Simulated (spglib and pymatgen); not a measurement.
Space group P4/mbm (No. 127); a = b = 7.531 Å, c = 3.849 Å, α = β = γ = 90.00°

| atom | site | symmetry | x | y | z |
|---|---|---|---|---|---|
| Sm | 4h | m.2m | 0.1675 | 0.3325 | 0.5000 |
| Cd | 2a | 4/m.. | 0.0000 | 0.0000 | 0.0000 |
| Rh | 4g | m.2m | 0.3652 | 0.1348 | 0.0000 |

### Question
How many optical modes are there at Γ, of which symmetry, and which show in IR and Raman spectra?

### Answer
Point group 4/mmm, 10 atoms in the primitive cell, 30 modes. Γ = 2A1g + 2A2g + 2B1g + 2B2g + 2Eg + A1u + 3A2u + 2B1u + 6Eu. Acoustic: A2u + Eu. IR active: 2A2u + 5Eu. Raman active: 2A1g + 2B1g + 2B2g + 2Eg. Silent: 2A2g + A1u + 2B1u. (Labels as in phonopy's character tables, standard setting.)

Coordinates from mp-1206219 of the Materials Project (computed, not measured). By spglib and pymatgen, symprec 0.01 Å.
